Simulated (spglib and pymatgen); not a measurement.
## Tm4InRh in F-43m

Space group F-43m (No. 216); a = 13.3979 Å, b = 13.3979 Å, c = 13.3979 Å, α = 90.00°, β = 90.00°, γ = 90.00°

| atom | site | symmetry | x | y | z |
|---|---|---|---|---|---|
| Tm | 24g | 2.mm | 0.2500 | 0.2500 | 0.5613 |
| Tm | 16e | .3m | 0.1507 | 0.1507 | 0.1507 |
| Tm | 24f | 2.mm | 0.0000 | 0.0000 | 0.3108 |
| In | 16e | .3m | 0.9167 | 0.9167 | 0.9167 |
| Rh | 16e | .3m | 0.3577 | 0.3577 | 0.3577 |

**Question.** How many optical modes are there at Γ, of which symmetry, and which show in IR and Raman spectra?

**Answer.** Point group -43m, 24 atoms in the primitive cell, 72 modes. Γ = 5A1 + 5E + 7T1 + 12T2. Acoustic: T2. IR active: 11T2. Raman active: 5A1 + 5E + 11T2. Silent: 7T1. (Labels as in phonopy's character tables, standard setting.)

The structure is the DFT-relaxed one (GGA, GGA+U or r2SCAN) of Materials Project entry mp-582278. By spglib and pymatgen, symprec 0.01 Å.
